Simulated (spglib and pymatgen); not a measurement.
The cell below is in an arbitrary setting: basis, origin, orientation and order of atoms are not standard.

```yaml
crystal:
  lattice:
    - [-2.12443, -1.93264, -9.26212]
    - [2.12443, -1.93264, 9.26212]
    - [-4.92232, -1.93264, 0.00000]
  atoms:
    - { symbol: Cl, position: [0.42829, 0.40190, 0.74355] }
    - { symbol: Cl, position: [0.01185, 0.17070, 0.39119] }
    - { symbol: Lu, position: [0.23923, 0.51004, 0.82447] }
    - { symbol: Lu, position: [0.20091, 0.06256, 0.31027] }
    - { symbol: O, position: [0.95602, 0.45425, 0.16347] }
    - { symbol: O, position: [0.26847, 0.70705, 0.59822] }
    - { symbol: O, position: [0.81348, 0.63355, 0.12671] }
    - { symbol: O, position: [0.62666, 0.93905, 0.00803] }
    - { symbol: O, position: [0.48412, 0.11835, 0.97127] }
    - { symbol: O, position: [0.17167, 0.86555, 0.53652] }
    - { symbol: Ti, position: [0.41018, 0.90298, 0.26058] }
    - { symbol: Ti, position: [0.02996, 0.66962, 0.87416] }
```

**Question.** Reduce this cell to its standard setting and name the space group.

**Answer.** Monoclinic, point group 2/m, Pearson symbol mS24; the primitive cell holds 12 atoms. Sites, in one of the equivalent choices of origin:

Space group C2/m (No. 12); a = 9.845 Å, b = 3.865 Å, c = 9.675 Å, α = γ = 90.00°, β = 106.81°

```json
[
 {"atom": "Lu", "site": "4i", "symmetry": "m", "x": "0.2237", "y": "0.5000", "z": "0.2046"},
 {"atom": "Ti", "site": "4i", "symmetry": "m", "x": "0.1167", "y": "0.0000", "z": "0.4266"},
 {"atom": "Cl", "site": "4i", "symmetry": "m", "x": "0.3844", "y": "0.0000", "z": "0.0926"},
 {"atom": "O", "site": "4i", "symmetry": "m", "x": "0.1528", "y": "0.0000", "z": "0.2462"},
 {"atom": "O", "site": "4i", "symmetry": "m", "x": "0.3321", "y": "0.0000", "z": "0.5680"},
 {"atom": "O", "site": "4i", "symmetry": "m", "x": "0.0793", "y": "0.0000", "z": "0.6277"}
]
```

Structure: Materials Project mp-1210698, relaxed with DFT. By spglib and pymatgen, symprec 0.01 Å.
